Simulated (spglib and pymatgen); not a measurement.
Simulated powder pattern, Cu Kα, λ = 1.54184 Å (kinematic, ideal powder, no thermal factors, no anomalous dispersion; the 14 strongest lines at most, above 1 %, up to 2θ = 90°):

| 2θ (°) | I/Imax (%) |
|---|---|
| 8.31 | 28 |
| 16.67 | 15 |
| 27.32 | 100 |
| 31.79 | 7.7 |
| 33.65 | 44 |
| 33.71 | 9.3 |
| 37.78 | 13 |
| 43.82 | 30 |
| 47.29 | 10.0 |
| 52.41 | 16 |
| 56.36 | 9.9 |
| 56.40 | 12 |
| 70.64 | 13 |
| 74.01 | 8.9 |

Question: To which candidate does the pattern belong?
A. La2S3, Pnma (No. 62), a = 7.6278 Å, b = 4.1583 Å, c = 15.8954 Å, α = β = γ = 90.00°
B. LaBr, R-3m, hexagonal axes (No. 166), a = b = 4.1321 Å, c = 31.9037 Å, α = β = 90.00°, γ = 120.00°
C. La2Ir7, R-3m, hexagonal axes (No. 166), a = b = 5.4294 Å, c = 39.5287 Å, α = β = 90.00°, γ = 120.00°
D. La2Ni7, R-3m, hexagonal axes (No. 166), a = b = 5.0160 Å, c = 36.9762 Å, α = β = 90.00°, γ = 120.00°

Answer: B, LaBr, R-3m, hexagonal axes (No. 166), a = b = 4.1321 Å, c = 31.9037 Å, α = β = 90.00°, γ = 120.00°

Other candidates: La2S3, DFT-relaxed, Materials Project mp-7475; La2Ni7, DFT-relaxed, Materials Project mp-1188908; La2Ir7, DFT-relaxed, Materials Project mp-1190236.

Coordinates from mp-27679 of the Materials Project (computed, not measured). Analysis: spglib and pymatgen, 0.01 Å.
